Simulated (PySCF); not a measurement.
Gas-phase reaction: AlCl2F → Al + F + 2 Cl

Computed with PySCF and rigid-rotor harmonic-oscillator thermochemistry at 1 bar. 'Table' is the NASA 1993 thermochemical table (part measured, part estimated). † marks an energy on the PBE0/def2-TZVP geometry and frequencies. MP2 and CCSD(T) freeze the core. Open shells (unrestricted): Al (multiplicity 2), F (multiplicity 2), Cl (multiplicity 2); the rest are closed-shell singlets. Spin-orbit splitting is ignored; it lowers the true energy and changes the entropy of Al, F, Cl. MP2 isn't extrapolated to the basis-set limit. CCSD(T) isn't extrapolated to the basis-set limit. The table's entry may be an old estimate for AlCl2F (not checked at source).

MP2/def2-SVP† gives ΔH°(298 K) = 1417.1 kJ.

Question: What does CCSD(T)/def2-SVP† give, and where does the table lie?

Answer: CCSD(T)/def2-SVP†: 1344.9 kJ. Table: 1442.5 kJ.
